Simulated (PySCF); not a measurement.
Gas-phase reaction: SiO2 + SiH4 = 2 SiH2 + 2 O

Computed with PySCF and rigid-rotor harmonic-oscillator thermochemistry at 1 bar. The comparison is the NASA 1993 polynomial table, which mixes measured and estimated data. After a fit of one offset per element over all species, the range-separated, M06-2X, PBE0/def2-QZVP and CCSD(T)/def2-TZVPP enthalpies, where run, lie to one side of the table for SiO2 (+35 kJ/mol): a fault of the table's entry, another state or a shared error of the levels is possible; this was not checked at source. † marks an energy on the PBE0/def2-TZVP geometry and frequencies; other levels use their own. CCSD(T) freezes the core. 6-31G* has spherical d functions here. Open shells (unrestricted): O (multiplicity 3, electronic degeneracy 9); the rest are closed-shell singlets. Spin-orbit splitting is ignored; it lowers the true energy and changes the entropy of O. CCSD(T) isn't extrapolated to the basis-set limit; its ΔH°(298 K) is 1124.1 kJ in def2-SVP and 1227.3 kJ in def2-TZVPP. The harmonic model lacks anharmonicity and excited electronic states, which grow with temperature; levels with a mode under 35 cm⁻¹ are left out. The table's entry may be an old estimate for SiO2, SiH2 (not checked at source). Warning, large T1 diagnostic: SiO2 (CCSD(T)/def2-TZVPP†).

ΔH° and ΔS° at 298 K: table 1260 kJ, 304 J/K; BLYP/def2-TZVP† 1296 kJ, 302 J/K; CCSD(T)/def2-TZVPP† 1227 kJ, 302 J/K; HF/6-31G* 693 kJ, 305 J/K.

### Question
With the heat capacities included, give log10 K at 500, 600, 800, 1200, 2500 K for each.

### Answer
```tsv
T (K)	table	BLYP/def2-TZVP†	CCSD(T)/def2-TZVPP†	HF/6-31G*
500	-115.6	-119.4	-112.3	-56.4
600	-93.6	-96.8	-90.9	-44.2
800	-66.0	-68.5	-64.1	-29.0
1200	-38.3	-40.2	-37.3	-13.8
2500	-9.4	-10.9	-9.5	1.9
```
Ten kJ in ΔG° is worth 1.04 decades in K at 500 K and 0.21 at 2500 K. Holding ΔH° and ΔS° at their 298 K values would give -10.5 (table), -11.3 (BLYP/def2-TZVP†), -9.8 (CCSD(T)/def2-TZVPP†) at 2500 K.
